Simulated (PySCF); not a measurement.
C3H12BN, charge -1, doublet, at the geometry of the source list (a state made from the parent by changing its charge; the spin is typed, not shown lowest) (in this run its highest filled SCF level lies above zero, so its values depend strongly on the basis, on diffuse functions most of all); M062X/3-21G run with PySCF.

Input for PySCF:
```python
from pyscf import gto, scf, dft

mol = gto.M(
    atom='''
B     0.73750000    1.03520000    0.98470000
H     1.90450000    0.92400000    0.77220000
H     0.32390000    2.11630000    0.70250000
H     0.44290000    0.70950000    2.09220000
C     0.28370000    0.31700000   -1.41040000
N    -0.02000000   -0.02810000   -0.02680000
C    -1.46080000    0.04080000    0.18640000
C     0.44840000   -1.38070000    0.25100000
H    -0.19710000   -0.37960000   -2.10670000
H     1.36090000    0.29130000   -1.56150000
H    -0.06310000    1.32760000   -1.61550000
H    -1.68590000   -0.21350000    1.22000000
H    -1.99290000   -0.64740000   -0.48030000
H    -1.80510000    1.05680000    0.00480000
H    -0.04610000   -2.11190000   -0.39860000
H     1.52390000   -1.43000000    0.09490000
H     0.24530000   -1.62730000    1.29110000
''',
    basis='3-21g',
    charge=-1,
    spin=1,
    verbose=4,
)

mf = dft.UKS(mol)
mf.xc = 'm062x'
mf.kernel()
```

It wrote (shortened):

```
PySCF version 2.14.0

[INPUT] verbose = 4
[INPUT] num. atoms = 17
[INPUT] num. electrons = 43
[INPUT] charge = -1
[INPUT] spin (= nelec alpha-beta = 2S) = 1
[INPUT] symmetry False subgroup None
[INPUT] Mole.unit = angstrom
[INPUT] Symbol           X                Y                Z      unit          X                Y                Z       unit  Magmom
[INPUT]  1 B      0.737500000000   1.035200000000   0.984700000000 AA    1.393673016867   1.956244484150   1.860813314859 Bohr   0.0
[INPUT]  2 H      1.904500000000   0.924000000000   0.772200000000 AA    3.598983404234   1.746106939098   1.459246513389 Bohr   0.0
[INPUT]  3 H      0.323900000000   2.116300000000   0.702500000000 AA    0.612082291747   3.999227397417   1.327532602507 Bohr   0.0
[INPUT]  4 H      0.442900000000   0.709500000000   2.092200000000 AA    0.836959700570   1.340760685379   3.953684997815 Bohr   0.0
[INPUT]  5 C      0.283700000000   0.317000000000  -1.410400000000 AA    0.536115301539   0.599043181487  -2.665269726087 Bohr   0.0
[INPUT]  6 N     -0.020000000000  -0.028100000000  -0.026800000000 AA   -0.037794522491  -0.053101304100  -0.050644660138 Bohr   0.0
[INPUT]  7 C     -1.460800000000   0.040800000000   0.186400000000 AA   -2.760511922765   0.077100825882   0.352244949619 Bohr   0.0
[INPUT]  8 C      0.448400000000  -1.380700000000   0.251000000000 AA    0.847353194255  -2.609144860187   0.474321257266 Bohr   0.0
[INPUT]  9 H     -0.197100000000  -0.379600000000  -2.106700000000 AA   -0.372465019152  -0.717340036885  -3.981086026621 Bohr   0.0
[INPUT] 10 H      1.360900000000   0.291300000000  -1.561500000000 AA    2.571728282921   0.550477220086  -2.950807343508 Bohr   0.0
[INPUT] 11 H     -0.063100000000   1.327600000000  -1.615500000000 AA   -0.119241718460   2.508800402973  -3.052852554235 Bohr   0.0
[INPUT] 12 H     -1.685900000000  -0.213500000000   1.220000000000 AA   -3.185889273404  -0.403456527595   2.305465871969 Bohr   0.0
[INPUT] 13 H     -1.992900000000  -0.647400000000  -0.480300000000 AA   -3.766035193646  -1.223408693043  -0.907635457629 Bohr   0.0
[INPUT] 14 H     -1.805100000000   1.056800000000   0.004800000000 AA   -3.411144627452   1.997062568440   0.009070685398 Bohr   0.0
[INPUT] 15 H     -0.046100000000  -2.111900000000  -0.398600000000 AA   -0.087116374342  -3.990912602469  -0.753244833252 Bohr   0.0
[INPUT] 16 H      1.523900000000  -1.430000000000   0.094900000000 AA    2.879753641225  -2.702308358128   0.179335009221 Bohr   0.0
[INPUT] 17 H      0.245300000000  -1.627300000000   1.291100000000 AA    0.463549818356  -3.075151322505   2.439825399426 Bohr   0.0

nuclear repulsion = 203.414053024147
number of shells = 49
number of NR pGTOs = 111
number of NR cGTOs = 69
basis = 3-21g
ecp = {}

******** <class 'pyscf.dft.uks.UKS'> ********
method = UKS
initial guess = minao
damping factor = 0
level_shift factor = 0
DIIS = <class 'pyscf.scf.diis.CDIIS'>
diis_start_cycle = 1
diis_space = 8
diis_damp = 0
SCF conv_tol = 1e-09
SCF conv_tol_grad = None
SCF max_cycles = 50
direct_scf = True
direct_scf_tol = 1e-13
number electrons alpha = 22  beta = 21
XC library pyscf.dft.libxc version 7.1.2
    S. Lehtola, C. Steigemann, M. J. T. Oliveira, and M. A. L. Marques,  SoftwareX 7, 1–5 (2018)
XC functionals = m062x
    Y. Zhao and D. G. Truhlar,  Theor. Chem. Acc. 120, 215 (2008)
    Y. Zhao and D. G. Truhlar,  Theor. Chem. Acc. 120, 215 (2008)
radial grids:
    Treutler-Ahlrichs [JCP 102, 346 (1995); DOI:10.1063/1.469408] (M4) radial grids

becke partition: Becke, JCP 88, 2547 (1988); DOI:10.1063/1.454033
pruning grids: <function nwchem_prune>
grids dens level: 3
symmetrized grids: False
atomic radii adjust function: <function treutler_atomic_radii_adjust>
small_rho_cutoff = 0
Set gradient conv threshold to 3.16228e-05
tot grids = 188000
init E= -200.420839122812

cycle= 1 E= -199.711960844888  delta_E= 0.709  |g|= 0.306  |ddm|= 4.94
cycle= 2 E= -199.755904200704  delta_E= -0.0439  |g|= 0.212  |ddm|= 2.42
cycle= 3 E= -199.78300626722  delta_E= -0.0271  |g|= 0.0248  |ddm|= 0.388
cycle= 4 E= -199.783668094461  delta_E= -0.000662  |g|= 0.0187  |ddm|= 0.275
cycle= 5 E= -199.783988404733  delta_E= -0.00032  |g|= 0.00604  |ddm|= 0.197
cycle= 6 E= -199.784147078436  delta_E= -0.000159  |g|= 0.00285  |ddm|= 0.221
cycle= 7 E= -199.784198391425  delta_E= -5.13e-05  |g|= 0.00144  |ddm|= 0.157
cycle= 8 E= -199.784208579585  delta_E= -1.02e-05  |g|= 0.000552  |ddm|= 0.0696
cycle= 9 E= -199.784211223166  delta_E= -2.64e-06  |g|= 0.000184  |ddm|= 0.0413
cycle= 10 E= -199.784211515756  delta_E= -2.93e-07  |g|= 6.56e-05  |ddm|= 0.0148
cycle= 11 E= -199.784211551109  delta_E= -3.54e-08  |g|= 2.39e-05  |ddm|= 0.00495
cycle= 12 E= -199.784211554941  delta_E= -3.83e-09  |g|= 5.81e-06  |ddm|= 0.00207
cycle= 13 E= -199.784211555091  delta_E= -1.5e-10  |g|= 1.44e-06  |ddm|= 0.000386
Extra cycle  E= -199.784211555093  delta_E= -1.71e-12  |g|= 9.44e-07  |ddm|= 1.98e-05
converged SCF energy = -199.784211555093  <S^2> = 0.75110333  2S+1 = 2.001103
```
